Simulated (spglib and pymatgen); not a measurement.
A powder of Hf2Pd is cubic.

Simulated powder pattern, Mo Kα, λ = 0.71073 Å (kinematic, ideal powder, no thermal factors, no anomalous dispersion; the 18 strongest lines at most, above 1 %, up to 2θ = 45°):

```json
[
 {"2θ (°)": "14.31", "I/Imax (%)": "26"},
 {"2θ (°)": "16.10", "I/Imax (%)": "39"},
 {"2θ (°)": "17.08", "I/Imax (%)": "100"},
 {"2θ (°)": "18.61", "I/Imax (%)": "35"},
 {"2θ (°)": "22.84", "I/Imax (%)": "4.8"},
 {"2θ (°)": "25.36", "I/Imax (%)": "9.9"},
 {"2θ (°)": "27.06", "I/Imax (%)": "7.8"},
 {"2θ (°)": "28.07", "I/Imax (%)": "42"},
 {"2θ (°)": "28.66", "I/Imax (%)": "16"},
 {"2θ (°)": "30.18", "I/Imax (%)": "5.5"},
 {"2θ (°)": "33.04", "I/Imax (%)": "21"},
 {"2θ (°)": "33.89", "I/Imax (%)": "7.0"},
 {"2θ (°)": "34.39", "I/Imax (%)": "9.0"},
 {"2θ (°)": "40.11", "I/Imax (%)": "12"},
 {"2θ (°)": "40.55", "I/Imax (%)": "6.7"},
 {"2θ (°)": "41.26", "I/Imax (%)": "9.7"},
 {"2θ (°)": "43.89", "I/Imax (%)": "8.5"},
 {"2θ (°)": "44.96", "I/Imax (%)": "9.1"}
]
```

Q: Assign Miller indices and find the cell.

A: Centring F, a = 12.4348 Å, b = 12.4348 Å, c = 12.4348 Å, α = 90.00°, β = 90.00°, γ = 90.00°. Lines: 14.31° (331), 16.10° (422), 17.08° (511)+(333), 18.61° (440), 22.84° (444), 25.36° (553)+(731), 27.06° (733), 28.07° (660)+(822), 28.66° (555)+(751), 30.18° (753)+(911), 33.04° (933)+(755), 33.89° (10 2 0)+(862), 34.39° (951)+(773), 40.11° (884)+(12 0 0), 40.55° (11 5 1)+(777), 41.26° (10 6 4)+(12 2 2), 43.89° (11 7 1)+(11 5 5), 44.96° (13 3 1)+(977). The structure behind the pattern has space group Fd-3m, origin choice 1 (No. 227); the lines alone need not fix it.

Structure: Materials Project mp-1190654, relaxed with DFT. (spglib and pymatgen; tolerance 0.01 Å.)
